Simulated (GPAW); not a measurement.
Worked example: self-consistent single point of TiC (I4mm, 2 atoms in the cell) in GPAW.

Method of the run: PBE, GPAW PAW datasets PBE (gpaw-data 1.0.1) (plane waves; GPAW).

```yaml
crystal:
  lattice:
    - [0.00000, 2.15850, 2.15850]
    - [2.15850, 0.00000, 2.15850]
    - [2.15850, 2.15850, 0.00000]
  atoms:
    - { symbol: Ti, position: [0.01158, 0.01158, 0.98842] }
    - { symbol: C, position: [0.50000, 0.50000, 0.50000] }
```

Reference input (self-consistent single point, DFT PBE, plane waves, GPAW PAW datasets PBE (gpaw-data 1.0.1)): mode = pw; ecut = 950 eV; xc = PBE; kpts = 6 6 6; mesh shift (steps) = 0 0 0; occupations.name = fermi-dirac; occupations.width = 0.1 eV; nbands = -6; convergence.density = 1e-05 e/electron; convergence.energy = 1e-05 eV/electron; symmetry.symmorphic = false; symmetry.tolerance = 0.0005. This run's input differs from it in these lines:

```diff
@@ -16,3 +16,3 @@
             occupations={'name': 'fermi-dirac', 'width': 0.1},
-            nbands=-6,
+            nbands=8,
             convergence={'density': 1e-05, 'energy': 1e-05},
```

Output, abridged:

```
     iter     time        total  log10-change:
                         energy   eigst   dens
iter:   1 --:--:--   -19.822373
iter:   2 --:--:--   -18.927650   -0.49  -0.88
iter:   3 --:--:--   -16.840873   +1.03  -0.93
iter:   4 --:--:--   -17.846835   +0.81  -1.44
iter:   5 --:--:--   -17.615219   +0.18  -1.52
   [... 34 lines left out ...]
iter:  40 --:--:--   -17.487584   -2.43  -3.12
iter:  41 --:--:--   -17.487122   -3.56  -2.96
iter:  42 --:--:--   -17.487014   -3.62  -3.08
iter:  43 --:--:--   -17.486954   -3.06  -3.21
iter:  44 --:--:--   -17.487022c  -3.40  -4.30
iter:  45 --:--:--   -17.487041c  -3.77  -3.59
   [... lines left out ...]
iter: 120 --:--:--   -17.501170   -2.88  -3.15

Did not converge!

Here are some tips:

1) Make sure the geometry and spin-state is physically sound.
2) Use less aggressive density mixing.
3) Solve the eigenvalue problem more accurately at each scf-step.
4) Use a smoother distribution function for the occupation numbers.
5) Try adding more empty states.
6) Use enough k-points.
7) Don't let your structure optimization algorithm take too large steps.
8) Solve the Poisson equation more accurately.
9) Better initial guess for the wave functions.

See details here:

    https://gpaw.readthedocs.io/documentation/convergence.html
Traceback (most recent call last):
   [... frames left out ...]
gpaw.KohnShamConvergenceError: Did not converge!  See text output for help.
```

The run ended unconverged after 120 iterations. 

The starting cell has typed, rounded lattice constants, without a prior relaxation at this level. Its lattice was rescaled by up to half a per cent. One atom was moved a little off its site on purpose.

Cost on one core of a shared machine: roughly 2 min.
